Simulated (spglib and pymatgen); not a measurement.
Space group P6₃/mmc (No. 194); a = 3.396 Å, b = 3.396 Å, c = 17.113 Å, α = 90.00°, β = 90.00°, γ = 120.00°

```json
[
 {"atom": "Tm", "site": "2a", "symmetry": "-3m.", "x": "0.0000", "y": "0.0000", "z": "0.0000"},
 {"atom": "Al", "site": "4f", "symmetry": "3m.", "x": "0.3333", "y": "0.6667", "z": "0.1331"},
 {"atom": "Al", "site": "2d", "symmetry": "-6m2", "x": "0.6667", "y": "0.3333", "z": "0.2500"},
 {"atom": "C", "site": "4f", "symmetry": "3m.", "x": "0.6667", "y": "0.3333", "z": "0.0915"},
 {"atom": "C", "site": "2c", "symmetry": "-6m2", "x": "0.3333", "y": "0.6667", "z": "0.2500"}
]
```

**Question.** Generate every atomic position in the conventional cell.

**Answer.** 14 atoms, in fractional coordinates:

| atom | x | y | z |
|---|---|---|---|
| Tm | 0.0000 | 0.0000 | 0.0000 |
| Tm | 0.0000 | 0.0000 | 0.5000 |
| Al | 0.3333 | 0.6667 | 0.1331 |
| Al | 0.3333 | 0.6667 | 0.3669 |
| Al | 0.6667 | 0.3333 | 0.6331 |
| Al | 0.6667 | 0.3333 | 0.8669 |
| Al | 0.3333 | 0.6667 | 0.7500 |
| Al | 0.6667 | 0.3333 | 0.2500 |
| C | 0.3333 | 0.6667 | 0.5915 |
| C | 0.3333 | 0.6667 | 0.9085 |
| C | 0.6667 | 0.3333 | 0.0915 |
| C | 0.6667 | 0.3333 | 0.4085 |
| C | 0.3333 | 0.6667 | 0.2500 |
| C | 0.6667 | 0.3333 | 0.7500 |

Structure: Materials Project mp-979041, relaxed with DFT. By spglib and pymatgen, symprec 0.01 Å.
